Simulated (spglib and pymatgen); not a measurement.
Ga₂S₃: one structure

```cif
data_Ga4S6
_chemical_formula_sum 'Ga4 S6'
_space_group_name_H-M_alt 'Imm2'
_space_group_IT_number 44
_space_group_name_Hall 'I 2 -2'
_cell_length_a 3.67268
_cell_length_b 11.14124
_cell_length_c 5.34610
_cell_angle_alpha 90.000
_cell_angle_beta 90.000
_cell_angle_gamma 90.000
loop_
_atom_site_label
_atom_site_type_symbol
_atom_site_symmetry_multiplicity
_atom_site_Wyckoff_symbol
_atom_site_fract_x
_atom_site_fract_y
_atom_site_fract_z
_atom_site_occupancy
Ga1 Ga 4 d 0.00000 0.15906 0.00737 1
S1 S 4 d 0.00000 0.33425 0.24172 1
S2 S 2 a 0.00000 0.00000 0.25182 1
```

Compute the powder pattern for neutron radiation (λ = 1.5401 Å).

Simulated powder pattern, neutron, λ = 1.5401 Å (kinematic, ideal powder, no thermal factors, coherent scattering alone; the 30 strongest lines at most, above 1 %, up to 2θ = 90°):

```
2θ (°)  I/Imax (%)    hkl
------  ----------  -----
15.89           14  (020)
18.39           35  (011)
25.51           19  (110)
29.25           63  (031)
29.47           72  (101)
32.10          9.4  (040)
33.66           14  (121)
42.56           15  (112)
44.13           21  (141)
47.07          9.1  (042)
48.69          100  (132)
49.00           24  (060)
49.59           25  (200)
53.33          9.7  (211)
57.28           25  (033)
57.41           17  (103)
58.22           41  (161)
58.61           37  (231)
60.64          7.9  (071)
67.31          9.3  (143)
70.36           14  (004)
70.76          9.8  (242)
72.28           27  (260)
73.86           13  (172)
78.77           20  (163)
79.11           32  (233)
79.36           11  (091)
80.37           14  (301)
82.03           11  (271)
89.18          8.0  (341)
```

Coordinates from mp-1224796 of the Materials Project (computed, not measured). (spglib and pymatgen; tolerance 0.01 Å.)
